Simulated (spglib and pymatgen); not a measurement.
CeDyFe4: cubic, a = 7.3351 Å, b = 7.3351 Å, c = 7.3351 Å, α = 90.00°, β = 90.00°, γ = 90.00°.

Give the spacings of the planes (1 -1 2) and (0 -1 3) and the angle between them.

d(1 -1 2) = 2.995 Å, d(0 -1 3) = 2.320 Å, angle between normals 25.4°; both lie in the zone [-1 -3 -1].

Give the spacings of the planes (230) and (023) and the angle between them.

d(230) = 2.034 Å, d(023) = 2.034 Å, angle between normals 62.5°; both lie in the zone [9 -6 4].

Compute d for (112) and (323) and their interplanar angle.

d(112) = 2.995 Å, d(323) = 1.564 Å, angle between normals 16.8°; both lie in the zone [-1 3 -1].

Coordinates from mp-1226639 of the Materials Project (computed, not measured). (spglib and pymatgen; tolerance 0.01 Å.)
